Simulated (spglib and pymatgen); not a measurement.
```cif
data_C2O18Sr8Tl4
_chemical_formula_sum 'Sr8 Tl4 C2 O18'
_space_group_name_H-M_alt 'Imm2'
_space_group_IT_number 44
_space_group_name_Hall 'I 2 -2'
_cell_length_a 5.12988
_cell_length_b 19.08620
_cell_length_c 5.08327
_cell_angle_alpha 90.000
_cell_angle_beta 90.000
_cell_angle_gamma 90.000
loop_
_space_group_symop_operation_xyz
  'x, y, z'
  '-x, -y, z'
  '-x, y, z'
  'x, -y, z'
  'x+1/2, y+1/2, z+1/2'
  '-x+1/2, -y+1/2, z+1/2'
  '-x+1/2, y+1/2, z+1/2'
  'x+1/2, -y+1/2, z+1/2'
loop_
_atom_site_label
_atom_site_type_symbol
_atom_site_symmetry_multiplicity
_atom_site_Wyckoff_symbol
_atom_site_fract_x
_atom_site_fract_y
_atom_site_fract_z
_atom_site_occupancy
Sr1 Sr 4 d 0.50000 0.11134 0.01101 1
Sr2 Sr 4 d 0.00000 0.11337 0.52554 1
Tl1 Tl 4 d 0.00000 0.25257 0.01003 1
C1 C 2 a 0.00000 0.00000 0.02170 1
O1 O 4 d 0.00000 0.14145 0.01606 1
O2 O 4 d 0.50000 0.24948 0.00755 1
O3 O 4 d 0.00000 0.36536 0.00938 1
O4 O 4 c 0.21880 0.00000 0.89248 1
O5 O 2 a 0.00000 0.00000 0.27721 1
```

Task: Decompose the zone-centre vibrations into irreducible representations and say which are IR or Raman active.

Result: Point group mm2, 16 atoms in the primitive cell, 48 modes. Γ = 16A1 + 7A2 + 10B1 + 15B2. Acoustic: A1 + B1 + B2. IR active: 15A1 + 9B1 + 14B2. Raman active: 15A1 + 7A2 + 9B1 + 14B2. Silent: none. (Labels as in phonopy's character tables, standard setting.)

Structure: Materials Project mp-1218552, relaxed with DFT. By spglib and pymatgen, symprec 0.01 Å.
